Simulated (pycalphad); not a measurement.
An equivalent pycalphad script:

```python
from pycalphad import Database, equilibrium, calculate, variables as v
import numpy as np
db = Database('COST507.tdb')
comps = ['SN', 'ZR', 'VA']
phases = ['BCC_A2', 'BCT_A5', 'HCP_A3', 'LIQUID', 'OMEGA', 'SN2ZR', 'SN3ZR5', 'SNZR4']
eq = equilibrium(db, comps, phases, {v.X('ZR'): 0.603, v.T: np.arange(2000, 499, -25), v.P: 101325, v.N: 1}, output=['HM', 'SM'])
```

CALPHAD calculation (pycalphad, COST 507 light-alloy database (1999)), 1 atm. The database dates from 1999; later assessments differ in places, in temperatures and in the compounds included. Phase fractions are per mole of atoms. Kinetics are ignored, which matters at the lower temperatures.

Results at three of the temperatures:

```
T = 1525.00 K, P = 101325 Pa, N = 1 mol of atoms
G = -188718 J/mol, H = -43606 J/mol, S = 95.16 J/(mol K)  (SER reference)
chemical potentials (J/mol): Sn -136342, Zr -223202
phase             fraction      x(Sn)      x(Zr)
SN3ZR5              0.9449     0.3750     0.6250
LIQUID              0.0551     0.7743     0.2257
```

```
T = 1300.00 K, P = 101325 Pa, N = 1 mol of atoms
G = -168269 J/mol, H = -55082 J/mol, S = 87.07 J/(mol K)  (SER reference)
chemical potentials (J/mol): Sn -117028, Zr -202005
phase             fraction      x(Sn)      x(Zr)
SN3ZR5              0.9246     0.3750     0.6250
SN2ZR               0.0754     0.6667     0.3333
```

```
T = 1025.00 K, P = 101325 Pa, N = 1 mol of atoms
G = -145387 J/mol, H = -64307 J/mol, S = 79.10 J/(mol K)  (SER reference)
chemical potentials (J/mol): Sn -102345, Zr -173724
phase             fraction      x(Sn)      x(Zr)
SN3ZR5              0.9246     0.3750     0.6250
SN2ZR               0.0754     0.6667     0.3333
```

Changes of the phase set, refined by bisection:

```csv
T (°C),phases above,phases below
1160.2,LIQUID + SN3ZR5,SN2ZR + SN3ZR5
```

Database names, with the compositions (at.%) that they take in these runs: SN3ZR5: Zr 62 Sn 38; SN2ZR: Sn 67 Zr 33.
